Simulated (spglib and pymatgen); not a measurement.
Simulated powder pattern, Co Kα, λ = 1.79026 Å (kinematic, ideal powder, no thermal factors, no anomalous dispersion; the 14 strongest lines at most, above 1 %, up to 2θ = 90°):

```csv
2θ (°),I/Imax (%)
29.14,15
34.87,14
34.91,16
40.78,25
46.06,14
46.10,100
46.88,79
49.43,27
53.24,20
55.44,38
57.64,18
71.69,11
71.72,13
86.53,30
```

**Question.** Pick the candidate that matches the pattern.
A. NdAl2Cu9, I4₁/amd, origin choice 1 (No. 141), a = b = 10.0634 Å, c = 6.5734 Å, α = β = γ = 90.00°
B. NdCuSi, P-6m2 (No. 187), a = b = 4.1259 Å, c = 4.1362 Å, α = β = 90.00°, γ = 120.00°
C. NdAlSi, P-6m2 (No. 187), a = b = 4.2109 Å, c = 4.2437 Å, α = β = 90.00°, γ = 120.00°
D. NdAl7Au3, R-3c, hexagonal axes (No. 167), a = b = 8.1058 Å, c = 21.0726 Å, α = β = 90.00°, γ = 120.00°

**Answer.** A, NdAl2Cu9, I4₁/amd, origin choice 1 (No. 141), a = b = 10.0634 Å, c = 6.5734 Å, α = β = γ = 90.00°

Other candidates: NdAlSi, DFT-relaxed, Materials Project mp-1220155; NdAl7Au3, DFT-relaxed, Materials Project mp-16622; NdCuSi, DFT-relaxed, Materials Project mp-1220165.

The structure is the DFT-relaxed one (GGA, GGA+U or r2SCAN) of Materials Project entry mp-973410. By spglib and pymatgen, symprec 0.01 Å.
